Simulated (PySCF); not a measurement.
Al(F) cation (AlF), SMILES [Al][F] (connectivity only; charge and spin as stated), charge +1, multiplicity 2. Atoms are numbered in the order given.

```xyz
2

Al     0.0000     0.0000    -0.6580
F      0.0000     0.0000     0.9505
```
Charge +1, spin multiplicity 2.

Coordinates come from a B3LYP-D3(BJ)/def2-TZVPD optimisation. The spin state was assumed, not searched.

Two levels are set side by side: PBE/pcH-1 (PySCF) and PBE0/pcH-1 (PySCF). Contact hyperfine couplings, same geometry. Differences are taken from unrounded values.

| quantity | PBE0 | PBE | PBE minus PBE0 |
|---|---|---|---|
| A(iso) of 27Al, atom Al1 (MHz) | 2621.7 | 2534.5 | -87.2 |
| A(iso) of 19F, atom F2 (MHz) | 144.4 | 106.7 | -37.7 |

Rough cost on one machine, each run with all the roots and properties that it gave: PBE0 against PBE within a factor of 2.
